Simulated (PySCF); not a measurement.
Gas-phase reaction: 3 C2H2 (acetylene) + C2H6 → 2 C4H6 (butadiene)

Method: PySCF energies (xtb for GFN2) plus ideal-gas RRHO corrections (1 bar). Table values come from the NASA 1993 polynomials. † marks an energy on the PBE0/def2-TZVP geometry and frequencies; other levels use their own. MP2 freezes the core. All species are closed-shell singlets. MP2 isn't extrapolated to the basis-set limit; its ΔH°(298 K) is -380.1 kJ in def2-SVP and -365.3 kJ in def2-TZVPP. The harmonic model lacks anharmonicity and excited electronic states, which grow with temperature; levels with a mode under 35 cm⁻¹ are left out. Internal rotation in C2H6, C4H6 (butadiene) is treated as a harmonic vibration of one conformer, which makes the entropy rough.

| level | ΔH°(298 K), kJ | minus table | ΔG°(600 K), kJ |
|---|---|---|---|
| table | -380.8 | - | -214.6 |
| GFN2-xTB | -371.0 | 9.8 | -203.1 |
| MP2/def2-TZVPP† | -365.3 | 15.5 | -197.5 |
| PBE/def2-SVP | -470.4 | -89.6 | -302.9 |
| PBE0/def2-QZVP† | -437.4 | -56.6 | -269.6 |
| PBE0/def2-TZVP | -440.8 | -60.0 | -273.0 |
| ωB97M-V/def2-TZVP† | -392.1 | -11.3 | -224.2 |
